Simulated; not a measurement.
# 2H-TaOSe monolayer in a perpendicular field

Aim: how the 2H-TaOSe monolayer screens a field along its normal, and what the field does to its bands. A positive field points along +c.

Calculated with an electronic-structure code; plane-wave DFT, PBE-D3(BJ), built-in PAW (set soft_1); PAW set soft_1.

## 1. Set-up

The cell holds 3 atoms: 1 Se, 1 Ta and 1 O. Cell: a = 3.247 Å, b = 3.247 Å, c = 37.382 Å, α = 90.0°, β = 90.0°, γ = 120.0°. Vacuum lies along c.

## 2. Relaxing the slab

The starting cell is a guess, so the in-plane lattice and the atoms are relaxed first, with the slab cut off from its images along the normal.

input.yaml

```yaml
crystal:
  lattice:
    - [3.24706, 0.0, 0.0]
    - [-1.62353, 2.8120364476, 0.0]
    - [0.0, 0.0, 37.3822861524]
  atoms:
    - { symbol: Se, position: [0.3333333333, 0.6666666667, 0.4574359078] }
    - { symbol: Ta, position: [0.0, 0.0, 0.5112574585], spin: 1.0 }
    - { symbol: O, position: [0.3333333333, 0.6666666667, 0.5425640922] }
  periodic: [true, true, false]
magnetization:
  spin_polarized: true
kpoints:
  mp_grid: { grid: [12, 12, 1] }
hamiltonian:
  xc: pbe
  dispersion: d3bj
  pseudopotentials: { kind: paw, paw: { folder: soft_1 } }
scf:
  occupations: { method: fermi_dirac, width: 0.05 }
  convergence: { dr2_threshold: 1.0e-09 }
relax:
  f_tol: 0.004
  max_steps: 90
  cell: {}
output:
  write_potential: true
  write_density: true
  volumetric_format: npy
```

Run with:

```bash
dft run input.yaml --threads 2 --pin off --max-ram 3072MiB --backend cpu --events-out ev --progress --plain --runs-dir out
```

Numbers of over 12 decimals in the logs are rounded to 6 here.

What it wrote:

```text
Warning: relax.cell: scf.convergence.dr2_threshold = 1e-9 eV is looser than the 1.72639347293e-10 eV advised for a relaxation that steers and ends on the stress (1e-10 eV for each atom of the cell: 3, times the square of relax.cell.stress_2d_tol = 0.05 N/m over 13.2 Å (the atoms' height at the walk's start and 5 Å past either face), 3.793e-2 GPa, over a crystal's default 0.05). What an SCF threshold leaves in a stress goes as its square root, and in the free energy as the threshold itself, and one threshold admits the most on a small cell: [figures from the program's tests cut] Set scf.convergence.dr2_threshold to 1.72639347293e-10 eV or tighter. [rest of the remark cut]
Engine: dft, aarch64-unknown-linux-gnu
Pseudopotentials: kind: paw
Pseudopotential: Se, paw, valence charge 16, recommended cutoff 420 eV (normal), soft_1/Se.paw
Pseudopotential: Ta, paw, valence charge 13, recommended cutoff 420 eV (normal), soft_1/Ta.paw
Pseudopotential: O, paw, valence charge 6, recommended cutoff 420 eV (normal), soft_1/O.paw
Functional definition: PBE
  parameter kappa = 0.804
  parameter beta = 0.066725
  exchange = pbe_x(kappa = kappa, mu = beta*pi^2/3)
  correlation = pbe_c(beta = beta)
Crystal: 3 atoms, lattice volume = 341.332 Å³
Basis set: ecut = 420 eV, 6821 PW (Γ), exchange–correlation on 48×48×500 points (8 copies of the dense FFT grid, shifted against one another)
Bands: 22, of which v1, the nominal top of the filled ones, is band 18 counted from 1 (17 counted from 0)
Symmetry: 6 space group operations
Space group: P3m1 (ITA 156), of the structure as read, at distance tolerance 7.0e-5 Å
Magnetic group: BNS 156.49 (UNI 1279), of the structure as read, at distance tolerance 7.0e-5 Å
k-points: 19 of 144 (time reversal used)
Non-local potential: Se, projectors of the file, l = 0: 2, l = 1: 2, l = 2: 3, l = 3: 1
Non-local potential: Ta, projectors of the file, l = 0: 3, l = 1: 2, l = 2: 2, l = 3: 1
Non-local potential: O, projectors of the file, l = 0: 2, l = 1: 2, l = 2: 1
PAW form: soft (Blöchl's): semilocal exchange-correlation on the pseudo side does not see the compensation charge
PAW one-centre angular grid: Se, 590 points (default); XC on 64 Gauss nodes
PAW one-centre angular grid: Ta, 590 points (default); XC on 64 Gauss nodes
PAW one-centre angular grid: O, 110 points (default); XC on 64 Gauss nodes
Initial density: superposition of atomic densities (neutral atoms: chi_scale 0, normalization atom)
Starting moments: Σ|m| = 1 μB on 1 of 3 sites
Initial wavefunctions: pseudopotential atomic-orbital guess
Functional: x = pbe(κ = 0.804, μ = 0.219515), c = pbe(β = 0.066725)
SCF iter   1: F=—  HF=-15973.371132 eV  |F-HF|=—  |Δ(HF+E_count)|=         —  Δρ=2.19e-2 (↑2.19e-2 ↓2.01e-2)  dr2=8.18e0  dr2_m=2.99e-2  M=0.868 μB ∫|m|=0.878 μB  β_m=0.30  ethr=3.10e-3  ⟨swp⟩=14.7  Hψ=6358  notcnv=0
Mixer restart at iter 1: flushing history
preconditioner: auto → LDOS  [metal: Δε(μ)=0.079 eV  Ē_g=8.312 eV  σ=0.050 eV  W_gap=0.37  n_scr=22 (ndim 8)  ℏωp=7.8 eV  f_vac=0.813  D(μ)=1.74/eV (n_scr^D=10)]
spin=Collinear: LDOS preconditioning applied to the charge; magnetization (m = ρ↑ − ρ↓) channel mixes plain (no charge-response kernel on spin).
SCF iter   2: F=—  HF=-15972.295253 eV  |F-HF|=—  |Δ(HF+E_count)|=    1.08e0  Δρ=1.27e-2 (↑1.27e-2 ↓1.14e-2)  dr2=3.01e0  dr2_m=1.55e-2  M=0.846 μB ∫|m|=0.863 μB  β_m=0.50  ethr=3.10e-3  ⟨swp⟩=3.0  Hψ=1764  notcnv=0
SCF iter   3: F=—  HF=-15971.769402 eV  |F-HF|=—  |Δ(HF+E_count)|=   5.26e-1  Δρ=2.56e-3 (↑2.24e-3 ↓2.56e-3)  dr2=4.04e-2  dr2_m=3.25e-3  M=0.772 μB ∫|m|=0.798 μB  β_m=0.56  ethr=3.10e-3  ⟨swp⟩=3.5  Hψ=1804  notcnv=0  defer=1
SCF iter   4: F=—  HF=-15971.801170 eV  |F-HF|=—  |Δ(HF+E_count)|=         —  Δρ=1.29e-3 (↑1.29e-3 ↓1.29e-3)  dr2=1.62e-2  dr2_m=2.37e-3  M=0.743 μB ∫|m|=0.757 μB  β_m=0.56  ethr=1.15e-4  ⟨swp⟩=3.1  Hψ=2277  notcnv=0
SCF iter   5: F=—  HF=-15971.803619 eV  |F-HF|=—  |Δ(HF+E_count)|=   2.45e-3  Δρ=6.17e-4 (↑6.17e-4 ↓5.83e-4)  dr2=1.15e-3  dr2_m=7.42e-4  M=0.743 μB ∫|m|=0.756 μB  β_m=0.72  ethr=4.62e-5  ⟨swp⟩=3.3  Hψ=1515  notcnv=0
SCF iter   6: F=—  HF=-15971.805057 eV  |F-HF|=—  |Δ(HF+E_count)|=   1.44e-3  Δρ=2.53e-4 (↑2.53e-4 ↓2.04e-4)  dr2=2.32e-3  dr2_m=1.08e-4  M=0.744 μB ∫|m|=0.755 μB  β_m=0.72  ethr=3.28e-6  ⟨swp⟩=3.7  Hψ=1893  notcnv=0
SCF iter   7: F=—  HF=-15971.804969 eV  |F-HF|=—  |Δ(HF+E_count)|=   8.80e-5  Δρ=9.96e-5 (↑8.14e-5 ↓9.96e-5)  dr2=2.88e-5  dr2_m=2.01e-5  M=0.744 μB ∫|m|=0.756 μB  β_m=0.84  ethr=3.28e-6  ⟨swp⟩=2.6  Hψ=1217  notcnv=0
SCF iter   8: F=—  HF=-15971.805020 eV  |F-HF|=—  |Δ(HF+E_count)|=   5.10e-5  Δρ=2.76e-5 (↑2.76e-5 ↓1.92e-5)  dr2=7.21e-6  dr2_m=9.87e-7  M=0.745 μB ∫|m|=0.756 μB  β_m=0.77  ethr=8.23e-8  ⟨swp⟩=3.9  Hψ=1920  notcnv=0
SCF iter   9: F=—  HF=-15971.805023 eV  |F-HF|=—  |Δ(HF+E_count)|=   2.24e-6  Δρ=6.78e-6 (↑6.78e-6 ↓5.19e-6)  dr2=1.00e-7  dr2_m=8.34e-8  M=0.746 μB ∫|m|=0.756 μB  β_m=0.88  ethr=2.06e-8  ⟨swp⟩=3.3  Hψ=1556  notcnv=0
SCF iter  10: F=—  HF=-15971.805023 eV  |F-HF|=—  |Δ(HF+E_count)|=   6.70e-7  Δρ=2.07e-6 (↑1.30e-6 ↓2.07e-6)  dr2=2.29e-8  dr2_m=6.01e-9  M=0.746 μB ∫|m|=0.757 μB  β_m=0.89  ethr=2.86e-10  ⟨swp⟩=3.6  Hψ=1895  notcnv=0
SCF iter  11: F=—  HF=-15971.805023 eV  |F-HF|=—  |Δ(HF+E_count)|=   5.99e-8  Δρ=7.41e-7 (↑7.41e-7 ↓5.03e-7)  dr2=3.10e-9  dr2_m=6.79e-10  M=0.746 μB ∫|m|=0.757 μB  β_m=0.79  ethr=6.54e-11  ⟨swp⟩=3.2  Hψ=1778  notcnv=0
SCF iter  12: F=-15971.805023 eV  HF=-15971.805023 eV  |F-HF|=6.97e-9  |Δ(HF+E_count)|=   9.16e-9  Δρ=2.94e-7 (↑1.81e-7 ↓2.94e-7)  dr2=7.65e-10  dr2_m=1.49e-10  M=0.746 μB ∫|m|=0.757 μB  ethr=2.86e-12  ⟨swp⟩=10.4  Hψ=7155  notcnv=0
SCF 1 converged in 12 iterations: F = -15971.805023 eV  dr2 = 7.65e-10
  greatest PAW one-centre occupation: 1.000 electrons in one spin orbital (limit 2), on the Se atom at site 0 (counted from 0), in its partial waves of l = 2
relax step   1: F+E_penalty+E_count = -15971.80502345 eV  Δ(F+E_penalty+E_count) = +0.000e0 eV  max|allowed force component| = 2.784e0 eV/Å  Δτ_max = 0.0000 Å  P = -7.354 N/m  Ω = 341.332 Å³  fix = [c, alpha, beta]  reactions: c -0.000 N/m  (12 SCF iters, accepted)
Crystal: 3 atoms, lattice volume = 338.202 Å³
Basis set: ecut = 420 eV, 6725 PW (Γ), exchange–correlation on 48×48×500 points (8 copies of the dense FFT grid, shifted against one another)
Initial density: handed on by an earlier stage of this run
Starting moments: Σ|m| = 1 μB on 1 of 3 sites; this step starts from the density that it was given
Initial wavefunctions: those handed on with the density
[...]
SCF iter   7: F=—  HF=-15972.382954 eV  |F-HF|=—  |Δ(HF+E_count)|=   1.60e-6  Δρ=1.94e-6 (↑1.79e-6 ↓1.94e-6)  dr2=6.09e-8  dr2_m=2.01e-9  M=0.617 μB ∫|m|=0.625 μB  β_m=0.92  ethr=9.18e-10  ⟨swp⟩=3.2  Hψ=1579  notcnv=0
SCF iter   8: F=—  HF=-15972.382954 eV  |F-HF|=—  |Δ(HF+E_count)|=   2.80e-7  Δρ=5.18e-7 (↑4.52e-7 ↓5.18e-7)  dr2=3.07e-9  dr2_m=5.84e-11  M=0.617 μB ∫|m|=0.625 μB  β_m=0.86  ethr=1.74e-10  ⟨swp⟩=3.4  Hψ=1555  notcnv=0
SCF iter   9: F=-15972.382954 eV  HF=-15972.382954 eV  |F-HF|=1.45e-8  |Δ(HF+E_count)|=   2.59e-8  Δρ=2.14e-7 (↑2.14e-7 ↓1.59e-7)  dr2=3.06e-10  dr2_m=4.18e-11  M=0.617 μB ∫|m|=0.625 μB  ethr=2.86e-12  ⟨swp⟩=9.8  Hψ=6976  notcnv=0
SCF 3 converged in 9 iterations: F = -15972.382954 eV  dr2 = 3.06e-10
relax step   3: F+E_penalty+E_count = -15972.38295440 eV  Δ(F+E_penalty+E_count) = -4.023e-2 eV  max|allowed force component| = 8.250e-2 eV/Å  Δτ_max = 0.0242 Å  P = +0.004 N/m  Ω = 329.782 Å³  energy of the carried Pulay correction = +1.722e-3 eV  fix = [c, alpha, beta]  reactions: c +0.000 N/m  (9 SCF iters, accepted)
[...]
relax step   4: F+E_penalty+E_count = -15972.38313053 eV  Δ(F+E_penalty+E_count) = -1.761e-4 eV  max|allowed force component| = 1.574e-2 eV/Å  Δτ_max = 0.0050 Å  P = +0.002 N/m  Ω = 330.195 Å³  energy of the carried Pulay correction = +1.660e-3 eV  fix = [c, alpha, beta]  reactions: c +0.000 N/m  (8 SCF iters, accepted)
[...]
relax step   5: F+E_penalty+E_count = -15972.38314998 eV  Δ(F+E_penalty+E_count) = -1.945e-5 eV  max|allowed force component| = 6.504e-4 eV/Å  Δτ_max = 0.0009 Å  P = -0.001 N/m  Ω = 330.131 Å³  energy of the carried Pulay correction = +1.669e-3 eV  fix = [c, alpha, beta]  reactions: c -0.000 N/m  (6 SCF iters, accepted)
Initial wavefunctions: pseudopotential atomic-orbital guess (no wavefunctions were taken with the density)
iter 1 solved again at ethr=1.01e-7 eV; its pass at ethr=3.10e-3 eV (dr2=3.54e-5 eV) is discarded
SCF iter   1: F=—  HF=-15972.381897 eV  |F-HF|=—  |Δ(HF+E_count)|=         —  Δρ=2.61e-5 (↑2.61e-5 ↓2.55e-5)  dr2=1.29e-6  dr2_m=2.11e-9  M=0.612 μB ∫|m|=0.620 μB  β_m=0.65  ethr=1.01e-7  ⟨swp⟩=6.7  Hψ=10550  notcnv=0
preconditioner: auto → LDOS  [metal: Δε(μ)=0.057 eV  Ē_g=10.095 eV  σ=0.050 eV  W_gap=0.27  n_scr=18 (ndim 8)  ℏωp=8.4 eV  f_vac=0.829  D(μ)=1.87/eV (n_scr^D=12)]
spin=Collinear: LDOS preconditioning applied to the charge; magnetization (m = ρ↑ − ρ↓) channel mixes plain (no charge-response kernel on spin).
SCF iter   2: F=—  HF=-15972.381783 eV  |F-HF|=—  |Δ(HF+E_count)|=   1.13e-4  Δρ=8.34e-6 (↑8.34e-6 ↓8.15e-6)  dr2=1.55e-7  dr2_m=4.27e-10  M=0.612 μB ∫|m|=0.620 μB  β_m=0.57  ethr=3.67e-9  ⟨swp⟩=3.1  Hψ=1674  notcnv=0
SCF iter   3: F=—  HF=-15972.381784 eV  |F-HF|=—  |Δ(HF+E_count)|=   3.34e-7  Δρ=2.40e-6 (↑2.40e-6 ↓2.37e-6)  dr2=2.14e-8  dr2_m=6.22e-11  M=0.612 μB ∫|m|=0.620 μB  β_m=0.69  ethr=4.42e-10  ⟨swp⟩=3.0  Hψ=1522  notcnv=0
SCF iter   4: F=—  HF=-15972.381784 eV  |F-HF|=—  |Δ(HF+E_count)|=   4.68e-8  Δρ=4.98e-7 (↑4.92e-7 ↓4.98e-7)  dr2=7.29e-9  dr2_m=2.39e-12  M=0.612 μB ∫|m|=0.620 μB  β_m=0.62  ethr=6.12e-11  ⟨swp⟩=3.3  Hψ=1614  notcnv=0
SCF iter   5: F=-15972.381784 eV  HF=-15972.381784 eV  |F-HF|=1.69e-8  |Δ(HF+E_count)|=   7.62e-9  Δρ=2.05e-7 (↑2.05e-7 ↓1.93e-7)  dr2=7.16e-10  dr2_m=1.37e-12  M=0.612 μB ∫|m|=0.620 μB  ethr=2.86e-12  ⟨swp⟩=14.3  Hψ=7582  notcnv=0
SCF 6 converged in 5 iterations: F = -15972.381784 eV  dr2 = 7.16e-10
  Residual-converged pass: ⟨swp⟩=1.2  Hψ=994  notcnv=0  max |occ|·‖R‖ = 7.0e-9 eV (tolerance 1.0e-8 eV)  dr2=7.16e-10  dr2_m=1.37e-12  dr2_onsite=2.79e-11  max |Δocc| = 5.6e-13
relax step   6: F+E_penalty+E_count = -15972.38178383 eV  Δ(F+E_penalty+E_count) = +1.366e-3 eV  max|allowed force component| = 4.969e-4 eV/Å  Δτ_max = 0.0000 Å  P = -0.032 N/m  Ω = 330.131 Å³  fix = [c, alpha, beta]  reactions: c -0.000 N/m  stress off target by 3.18e-2 N/m on what of the cell is left free  SCF on the basis re-selected at this cell (its energy is not comparable with the rows above)  (5 SCF iters)
basis re-selected at this cell: Δ(F+E_penalty+E_count) = +1.366e-3 eV, ΔP = -0.030 N/m vs the last step (what re-selecting the basis moved, of the pressure what is left beyond the Pulay correction that the steps carried, after the strain that the cell walked since its last selection, with what the two solves' SCF thresholds leave and, on support functions, any second-order correction that the steps lacked; it is no m [...]
WARN: The output density's exchange-correlation potential varies sharply where the density is thin. Do not read a vacuum level from v_tot or v_xc, or from such a field of the output density. On a cell that repeats whose density bears no net charge and no dipole along the vacuum's axis use v_es (v_loc + v_h of the components); under efield.dipole_correction with no amplitude use v_es + v_field, which holds any externa [...]
SCF converged after 5 iterations
Magnetization: 0.6117 μB (17.8059 up, 17.1941 down)
Absolute magnetization: 0.6197 μB (∫|ρ↑−ρ↓|, with the PAW one-centre terms)
Spin contamination: 0.0023 ħ² per cell (⟨S²⟩ above its minimum at these occupations)
Per-site moments (μB) at R_I (Å): [(0.016396, 1.066710), (0.183778, 0.870985), (0.069003, 0.870985)]
Free energy (F): -15972.381784 eV
Harris-Foulkes:  -15972.381784 eV  (|F-HF|=1.69e-8)
Internal energy: -15972.366341 eV  (E = F + TS)
E sigma→0 (E₀):  -15972.374062 eV
Entropy (-TS):   -0.015443 eV (-5.148 meV/atom)
Fermi energy:    -5.196242 eV
--- Per-component energies (eV) ---
  E_band       = -1118.725249
  E_kinetic    = 671.418726
  E_local      = -103095.489019  (includes V_loc(G=0)·N_el)
  E_nonlocal   = -312.982069
  E_hartree    = 51183.666262
  E_xc         = -478.002405
  E_vxc        = -415.443951  (∫ρ·V_xc dr)
  E_paw        = -10596.834458  (= ΣΔE_a)
  E_vpaw       = -333.563132  (= ΣTr[D̂ρ^β])
  E_aug_tail   = 0.000481  (compensation charges beyond the density's cutoff)
  E_ewald      = 46656.548754
  E_disp       = -0.692614  (pairwise vdW)
  E_smearing   = -0.015443  (= −TS)
  E_closure    = -0.000000  (closes the sum)
  Σ components = -15972.381784   (vs F -15972.381784, Δ=0.00e0)
--- Forces (eV/Å), atoms counted from 1 ---
  atom   1  Se     0.00000000    -0.00000000     0.00049716
  atom   2  Ta     0.00000000    -0.00000000    -0.00029329
  atom   3  O      0.00000000    -0.00000000    -0.00020299
  max |Σ_I F_I| component: 8.84e-7 eV/Å
--- 2D stress c σ (N/m, compression-positive) ---
       -0.031785       0.000000      -0.000000
        0.000000      -0.031785       0.000000
       -0.000000       0.000000      -0.000000
  P = ½ c Tr σ = -0.0318 N/m
--- Band table (eV; the first three rows and the last of 38) ---
  k-point 0 ↑: bands = [... 14 lower, -8.3455, -5.9715, -5.9715, -4.3105, -2.0503, -1.7439, -1.7439, -1.6984]
  k-point 1 ↑: bands = [... 14 lower, -8.2464, -6.3803, -6.0708, -4.3595, -2.2375, -2.0446, -1.8687, -1.4544]
  k-point 2 ↑: bands = [... 14 lower, -8.0961, -7.2606, -6.2784, -4.7880, -2.5470, -2.0177, -1.9603, -0.9969]
  k-point 18 ↓: bands = [... 14 lower, -9.7212, -9.0514, -7.3784, -5.0169, -2.7669, -1.4783, -0.2547, -0.1216]
  the weakly bound empty levels are not read free of the cell's end (no_gap_told)
--- Relaxed structure (5 steps of the walk, 5 accepted, 1 SCFs on fresh bases) ---
  F+E_penalty+E_count = -15972.38178383 eV   max|allowed force component| = 4.969e-4 eV/Å   (the final SCF, on the basis selected at the relaxed cell)
  cell:  # Å, volume = 330.1307 Å³
    - [3.193337, -1.9881570043585452e-18, 0]
    - [-1.596668, 2.765511, 0]
    - [0, 0, 37.3822861524]
  atoms:
    - { symbol: Se, position: [0.333333, 0.666667, 0.462237] }
    - { symbol: Ta, position: [-2.1857448267535483e-19, -3.7007434155248924e-17, 0.510744] }
    - { symbol: O, position: [0.333333, 0.666667, 0.538276] }
```

Elapsed: 96 s, on 2 threads of Arm Neoverse V1, shared host; peak memory 0.69 GiB; 3.2 min of CPU time.

Step by step:

| step | energy less that of the first step (eV) | largest force component (eV/Å) | volume (Å³) |
| --- | --- | --- | --- |
| 1 | 0.0000 | 2.7841 | 341.33 |
| 2 | -0.5377 | 1.0756 | 338.20 |
| 3 | -0.5779 | 0.0825 | 329.78 |
| 4 | -0.5781 | 0.0157 | 330.19 |
| 5 | -0.5781 | 0.0006 | 330.13 |
| 6* | -0.5768 | 0.0005 | 330.13 |

Relaxation steps marked * repeat the geometry before them on a plane-wave basis chosen anew for their cell, so energy and pressure can jump there.

The run keeps the 6 symmetry operations that it works with, so distortions that break them were not tested.

| cell as run | before | after | change |
| --- | --- | --- | --- |
| a (Å) | 3.247 | 3.193 | -1.7 % |
| b (Å) | 3.247 | 3.193 | -1.7 % |

The atoms that moved most (Å, along periodic axes as changes of fractional coordinates times the final cell, across vacuum about the mean position):

| atom | dx | dy | dz | length |
| --- | --- | --- | --- | --- |
| Se1 | 0.000 | 0.000 | 0.179 | 0.179 |
| O3 | 0.000 | 0.000 | -0.160 | 0.160 |
| Ta2 | 0.000 | 0.000 | -0.019 | 0.019 |

Final coordinates:

```xyz
3
Lattice="3.1933 0.0000 0.0000 -1.5967 2.7655 0.0000 0.0000 0.0000 37.3823" Properties=species:S:1:pos:R:3
Se    0.0000    1.8437   17.2795
Ta    0.0000    0.0000   19.0928
O     0.0000    1.8437   20.1220
```

Numbers from this step:

```yaml
energy_at_zero_smearing: -15972.3741 eV
total_moment: 0.6117 μB
site_moments: 0.01640, 0.1838, 0.06900 μB
```

Site moment by atom:

| atom | site moment (μB) |
| --- | --- |
| Se1 | 0.016 |
| Ta2 | 0.184 |
| O3 | 0.069 |

The lattice constant a goes from 3.247 to 3.193 Å.

(Continued in part 2 of 2.)

[Logs are printed without paths, hosts, clocks, repeated set-up lines and the standing remarks that a program may print on its own settings, such as how far it seeks lower states.]

[Hosts, paths, dates, database ids (printed as entryN), source tags and the programs' standing remarks are cut or masked in the printed files.]

[Maps of the electrostatic potential energy from the program leave out the sawtooth potential of an applied field or a dipole correction, so their vacuum need not be flat; planar profiles and work functions include it.]
